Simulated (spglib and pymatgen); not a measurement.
Simulated powder pattern, Cu Kα1, λ = 1.54056 Å (kinematic, ideal powder, no thermal factors, no anomalous dispersion; the 14 strongest lines at most, above 1 %, up to 2θ = 90°):

| 2θ (°) | I/Imax (%) |
|---|---|
| 24.72 | 78 |
| 32.13 | 100 |
| 38.12 | 88 |
| 41.91 | 38 |
| 45.96 | 15 |
| 50.69 | 28 |
| 52.98 | 13 |
| 57.93 | 14 |
| 61.19 | 13 |
| 65.15 | 26 |
| 65.43 | 10 |
| 68.89 | 15 |
| 71.48 | 15 |
| 74.12 | 10 |

Problem. To which candidate does the pattern belong?
A) Yb(CdSb)2, P-3m1 (No. 164), a = b = 4.7177 Å, c = 7.6041 Å, α = β = 90.00°, γ = 120.00°
B) LiYbSb, Pnma (No. 62), a = 7.6618 Å, b = 4.6634 Å, c = 8.2574 Å, α = β = γ = 90.00°
C) Yb2CdSb2, Cmc2₁ (No. 36), a = 4.6582 Å, b = 17.5208 Å, c = 7.2606 Å, α = β = γ = 90.00°
D) YbCuSb, P6₃/mmc (No. 194), a = b = 4.4541 Å, c = 7.9840 Å, α = β = 90.00°, γ = 120.00°

Solution. A, Yb(CdSb)2, P-3m1 (No. 164), a = b = 4.7177 Å, c = 7.6041 Å, α = β = 90.00°, γ = 120.00°

Other candidates: LiYbSb, DFT-relaxed, Materials Project mp-1095371; YbCuSb, DFT-relaxed, Materials Project mp-9439; Yb2CdSb2, DFT-relaxed, Materials Project mp-569106.

Structure: Materials Project mp-9257, relaxed with DFT. (spglib and pymatgen; tolerance 0.01 Å.)
